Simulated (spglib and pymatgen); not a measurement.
```cif
data_Ce3Pb3Rh3
_chemical_formula_sum 'Ce3 Rh3 Pb3'
_space_group_name_H-M_alt 'P-62m'
_space_group_IT_number 189
_space_group_name_Hall 'P -6 -2'
_cell_length_a 7.72390
_cell_length_b 7.72390
_cell_length_c 4.02645
_cell_angle_alpha 90.000
_cell_angle_beta 90.000
_cell_angle_gamma 120.000
loop_
_atom_site_label
_atom_site_type_symbol
_atom_site_symmetry_multiplicity
_atom_site_Wyckoff_symbol
_atom_site_fract_x
_atom_site_fract_y
_atom_site_fract_z
_atom_site_occupancy
Ce1 Ce 3 g 0.41093 0.41093 0.50000 1
Rh1 Rh 1 b 0.00000 0.00000 0.50000 1
Rh2 Rh 2 c 0.33333 0.66667 0.00000 1
Pb1 Pb 3 f 0.00000 0.25785 0.00000 1
```

### Question
Which lines does a powder of this crystal give with neutron radiation (λ = 1.5401 Å)?

### Answer
Simulated powder pattern, neutron, λ = 1.5401 Å (kinematic, ideal powder, no thermal factors, coherent scattering alone; the 30 strongest lines at most, above 1 %, up to 2θ = 90°):

| 2θ (°) | d (Å) | I/Imax (%) | hkl |
|---|---|---|---|
| 22.05 | 4.026 | 15 | (0001) |
| 23.00 | 3.862 | 12 | (1 1 -2 0) |
| 32.08 | 2.787 | 100 | (1 1 -2 1) |
| 34.83 | 2.573 | 91 | (2 0 -2 1) |
| 35.47 | 2.528 | 67 | (2 1 -3 0) |
| 40.41 | 2.230 | 49 | (3 0 -3 0) |
| 42.16 | 2.141 | 68 | (2 1 -3 1) |
| 44.98 | 2.013 | 39 | (0002) |
| 49.05 | 1.855 | 9.8 | (3 1 -4 0) |
| 54.39 | 1.685 | 10 | (3 1 -4 1) |
| 54.84 | 1.672 | 16 | (4 0 -4 0) |
| 58.54 | 1.575 | 57 | (2 1 -3 2) |
| 59.82 | 1.544 | 12 | (4 0 -4 1) |
| 60.24 | 1.535 | 13 | (3 2 -5 0) |
| 62.04 | 1.494 | 48 | (3 0 -3 2) |
| 63.68 | 1.460 | 18 | (4 1 -5 0) |
| 64.96 | 1.434 | 90 | (3 2 -5 1) |
| 68.27 | 1.372 | 15 | (4 1 -5 1) |
| 68.73 | 1.364 | 12 | (3 1 -4 2) |
| 73.54 | 1.286 | 21 | (4 0 -4 2) |
| 74.68 | 1.270 | 13 | (5 0 -5 1) |
| 74.80 | 1.268 | 25 | (1 1 -2 3) |
| 75.06 | 1.264 | 11 | (4 2 -6 0) |
| 76.37 | 1.246 | 26 | (2 0 -2 3) |
| 78.24 | 1.220 | 19 | (3 2 -5 2) |
| 79.36 | 1.206 | 14 | (4 2 -6 1) |
| 79.73 | 1.201 | 16 | (5 1 -6 0) |
| 81.02 | 1.185 | 25 | (2 1 -3 3) |
| 81.33 | 1.182 | 26 | (4 1 -5 2) |
| 83.96 | 1.151 | 50 | (5 1 -6 1) |

Coordinates from mp-1079682 of the Materials Project (computed, not measured). By spglib and pymatgen, symprec 0.01 Å.
